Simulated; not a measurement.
Input (RI-MP2/aug-cc-pV(T+d)Z):
A basis named .json is the Basis Set Exchange file of that set.

Input for the program:
```yaml
crystal:
  periodic: [false, false, false]
  atoms:
    - {symbol: Si, position_ang: [-0.00000000, -0.00000000, -0.60350061]}
    - {symbol: F, position_ang: [0.00000000, 0.00000000, 0.93877873]}
basis:
  gaussian:
    orbitals: aug-cc-pV_T+d_Z.json
    fitting: {mean_field: def2-universal-jkfit, correlation: aug-cc-pVTZ-RIFIT.json}
total_charge: 1
magnetization: {spin_polarized: false}
correlation: {method: mp2, electrons: outside_noble_gas}
```

Output:

```
Functional definition: HF
integrals: 0.02 GiB planned
205 factors; integrals over basis functions are off by at most 9.7e-1 eV
253 factors; integrals over basis functions are off by at most 5.6e-1 eV
mean field: 0.12 GiB planned
mean field evaluation 1: about -10554.1986 eV, gradient 7.5e1 eV
mean field evaluation 2: about -10556.9560 eV, gradient 6.4e1 eV
mean field evaluation 4: about -10562.4438 eV, gradient 7.9e-1 eV
mean field evaluation 8: about -10562.4478 eV, gradient 1.2e-6 eV
mean field -10562.44783578 eV, -388.1627984805 hartree, gradient 1.2e-6 eV, S^2 0.000000; 0 other end points of the search recorded, 0 dependent functions left out
6 core orbitals not correlated
reference -10562.44783578 eV, -388.1627984805 hartree; 5, 5 occupied and 90, 90 virtual orbitals, 253 factors
second order -8.93583883 eV of doubles, -0.00000000 eV of singles
Total energy: -10571.38367461 eV, -388.4911845006 hartree
```
